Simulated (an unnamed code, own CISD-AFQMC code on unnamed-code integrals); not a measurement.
CH4Ge, SMILES `[CH3][GeH]` (lower singlet) (charge 0, multiplicity 1). This singlet lies 1.08 eV below the relaxed triplet at the level frozen-core CCSD(T)/cc-pVTZ // PBE0-D3(BJ)/def2-TZVP (unnamed code).

Cartesian coordinates (Å):
```xyz
6

C     -0.5588    -0.0305    -0.0438
Ge     1.2432    -0.7576    -0.4698
H     -0.6869     0.0120     1.0434
H     -1.3658    -0.6186    -0.4804
H     -0.6279     1.0030    -0.4006
H      1.9963     0.3917     0.3511
```
Charge 0, multiplicity 1.

Frozen-core energies in cc-pVDZ from the unnamed code at a geometry from PBE0-D3(BJ)/def2-TZVP; the HF reference has <S^2> = 0.00 (restricted, and unstable towards unrestricted orbitals) and the T1 diagnostic is 0.009.

| level | energy (Ha) | difference from CCSDT(Q) (mHa) |
|---|---|---|
| HF | -2115.48803 | 292.79 |
| MP2 | -2115.73468 | 46.14 |
| CCSD | -2115.77167 | 9.15 |
| CCSD(T) | -2115.77971 | 1.11 |
| CCSDT | -2115.78043 | 0.39 |
| phaseless AFQMC, CISD trial (own CISD-AFQMC code on the unnamed code integrals; ±0.23 mHa) | -2115.78054 | 0.28 |
| CCSDT(Q) | -2115.78082 | 0.00 |
